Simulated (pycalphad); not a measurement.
Computed with pycalphad from the COST 507 light-alloy database (1999), at 1 atm. No gas phase is included, though pure Al would boil below 3050 K. The database dates from 1999; later assessments differ in places, in temperatures and in the compounds included. Diffusion is slow at the low end, where real alloys seldom reach equilibrium.

Q: How does the equilibrium phase assembly of Al-25.3W (at.%) change on cooling from 3050 K to 500 K?

A: 
```csv
T (K),phases above,phases below
2018.5,liquid,bcc + liquid
1926 ± 1,bcc + liquid,AL2W + liquid
1706.9,AL2W + liquid,AL7W3 + liquid
1648.3,AL7W3 + liquid,AL77W23 + AL7W3
1580.1,AL77W23 + AL7W3,AL77W23 + bcc
1571.1,AL77W23 + bcc,AL4W + bcc
```
Changes were sought between steps of 75 K, so a narrower field can be missed.

Database names, with the compositions (at.%) that they take in these runs: AL2W: Al 67 W 33; AL7W3: Al 70 W 30; AL77W23: Al 77 W 23; AL4W: Al 80 W 20.
